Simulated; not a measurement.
System: interstitial N in epsilon TaN (neutral cell). These are PBE, PAW (plane waves to 420 eV) values and carry that method's errors.

Settings of the input:

Input for a build of the program from before 0.2:
```yaml
basis:
  ecutwfc: 420
  ecutrho_ratio: 4
  xc_grid: 2
kpoints:
  mp_grid: { grid: [2, 2, 3], shift: [0.0, 0.0, 0.5] }
hamiltonian:
  xc: pbe
  dispersion: none
  pseudopotentials: { kind: paw }
scf:
  occupations: { method: fermi_dirac, width: 0.1 }
  n_bands: 373
  lower_state_search: "off"
neb:
  images: 5
  f_tol: 0.05
  max_iterations: 50
  parallel_images: "off"
  order_check: false
```

End of the output, shortened:

```
SCF 242 converged in 8 iterations: F = -371848.998160 eV  dr2 = 5.95e-8
NEB iter  48: max|band force component| = 2.682e0 eV/Å  barrier→ = 5.8919 eV  barrier← = 5.8919 eV  CI = image 2  Δτ_max = 0.1005 Å  (45 SCF iters)
SCF 243 converged in 8 iterations: F = -371847.104776 eV  dr2 = 9.10e-8
SCF 244 converged in 9 iterations: F = -371846.461756 eV  dr2 = 9.23e-9
SCF 245 converged in 8 iterations: F = -371850.629511 eV  dr2 = 5.98e-8
SCF 246 converged in 8 iterations: F = -371848.133272 eV  dr2 = 9.19e-8
SCF 247 converged in 8 iterations: F = -371849.067955 eV  dr2 = 1.13e-8
NEB iter  49: max|band force component| = 2.942e0 eV/Å  barrier→ = 6.1033 eV  barrier← = 6.1033 eV  CI = image 2  Δτ_max = 0.0502 Å  (41 SCF iters)
SCF 248 converged in 8 iterations: F = -371847.099527 eV  dr2 = 2.95e-8
SCF 249 converged in 8 iterations: F = -371846.433121 eV  dr2 = 4.99e-8
SCF 250 converged in 8 iterations: F = -371850.558151 eV  dr2 = 5.77e-8
SCF 251 converged in 8 iterations: F = -371848.149421 eV  dr2 = 3.07e-8
SCF 252 converged in 7 iterations: F = -371849.086580 eV  dr2 = 2.67e-8
NEB iter  50: max|band force component| = 2.867e0 eV/Å  barrier→ = 6.1319 eV  barrier← = 6.1319 eV  CI = image 2  Δτ_max = 0.1005 Å  (39 SCF iters)
Free energy (F): -371849.086580 eV
Harris-Foulkes:  -371849.086580 eV  (|F-HF|=2.00e-8)
Internal energy: -371848.724029 eV  (E = F + TS)
E sigma→0 (E₀):  -371848.905304 eV
Entropy (-TS):   -0.362552 eV (-4.966 meV/atom)
Fermi energy:    19.471521 eV
  max |Σ_I F_I| component: 4.00e-5 eV/Å
  band table: 373 bands, the self-consistency loop's own, not solved further and not probed for missing levels
```

### Question
The run ended here. Did the program accept it as a result?

### Answer
No. It said: NEB band did not converge after 50 iterations: max|band force component| = 2.87e0 eV/Å (threshold 5.0e-2); raise `neb.max_iterations` in a new run, which can start from the last band evaluated (`neb.initial_path`, with `crystal.atoms` and `neb.final_atoms` set to its first and last images), add images, or start from endpoints closer to local minima.
